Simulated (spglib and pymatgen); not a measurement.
K2VOF4 in Pna2₁

Space group Pna2₁ (No. 33); a = 7.555 Å, b = 11.683 Å, c = 5.761 Å, α = β = γ = 90.00°

| atom | site | symmetry | x | y | z |
|---|---|---|---|---|---|
| K | 4a | 1 | 0.1684 | 0.4115 | 0.2598 |
| K | 4a | 1 | 0.0117 | 0.2250 | 0.7597 |
| V | 4a | 1 | 0.1824 | 0.0654 | 0.2390 |
| O | 4a | 1 | 0.3130 | 0.1132 | 0.0292 |
| F | 4a | 1 | 0.2250 | 0.4086 | 0.7725 |
| F | 4a | 1 | 0.0058 | 0.0001 | 0.5336 |
| F | 4a | 1 | 0.0285 | 0.1958 | 0.2775 |
| F | 4a | 1 | 0.1799 | 0.6112 | 0.0059 |

**Question.** Generate every atomic position in the conventional cell.

**Answer.** 32 atoms, in fractional coordinates:

```
atom       x       y       z
----  ------  ------  ------
K     0.1684  0.4115  0.2598
K     0.3316  0.9115  0.7598
K     0.6684  0.0885  0.2598
K     0.8316  0.5885  0.7598
K     0.0117  0.2250  0.7597
K     0.4883  0.7250  0.2597
K     0.5117  0.2750  0.7597
K     0.9883  0.7750  0.2597
V     0.1824  0.0654  0.2390
V     0.3176  0.5654  0.7390
V     0.6824  0.4346  0.2390
V     0.8176  0.9346  0.7390
O     0.1870  0.6132  0.5292
O     0.3130  0.1132  0.0292
O     0.6870  0.8868  0.5292
O     0.8130  0.3868  0.0292
F     0.2250  0.4086  0.7725
F     0.2750  0.9086  0.2725
F     0.7250  0.0914  0.7725
F     0.7750  0.5914  0.2725
F     0.0058  0.0000  0.5336
F     0.4942  0.5000  0.0336
F     0.5058  0.5000  0.5336
F     0.9942  0.0000  0.0336
F     0.0285  0.1958  0.2775
F     0.4715  0.6958  0.7775
F     0.5285  0.3042  0.2775
F     0.9715  0.8042  0.7775
F     0.1799  0.6112  0.0059
F     0.3201  0.1112  0.5059
F     0.6799  0.8888  0.0059
F     0.8201  0.3888  0.5059
```

Coordinates from mp-1224276 of the Materials Project (computed, not measured). (spglib and pymatgen; tolerance 0.01 Å.)
